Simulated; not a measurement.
System: Si$_{2}$H (charge 0, doublet). It need not be the lowest isomer of its formula. 
Structure (B3LYP-D3(BJ)/def2-TZVP minimum search):
SMILES: [Si]#[SiH]
```xyz
3

Si     0.0000     0.0000    -1.1562
Si     0.0000     0.0000     0.9798
H      0.0000     0.0000     2.4697
```
Charge 0, spin multiplicity 2.

Basis-set convergence of Hartree-Fock and MP2 correlation energies (hartree) with the program. Cores are frozen in the correlated levels unless marked. UHF or UKS for open shells. No spin-orbit coupling. No relativistic terms.

The UHF reference is spin-contaminated (<S^2> 0.34 over the pure value in the largest basis). The T1 diagnostic of CCSD in the largest basis is 0.076, which is high, so the coupled-cluster rows are less sure than usual.

| basis | functions | E(HF) | E(corr, MP2) |
|---|---|---|---|
| def2-SVPD | 56 | -578.13470 | -0.15491 |
| def2-TZVPPD | 113 | -578.33160 | -0.18500 |
| def2-QZVPPD | 185 | -578.34772 | -0.19788 |

Extrapolating the two largest sets (X = 3 and 4) as X^-3: E(corr) = (64·(-0.19788) - 27·(-0.18500))/37 = -0.2073 Eh, an estimate of the basis-set limit. The largest set recovers 95.5 % of it, the smallest 74.7 %.
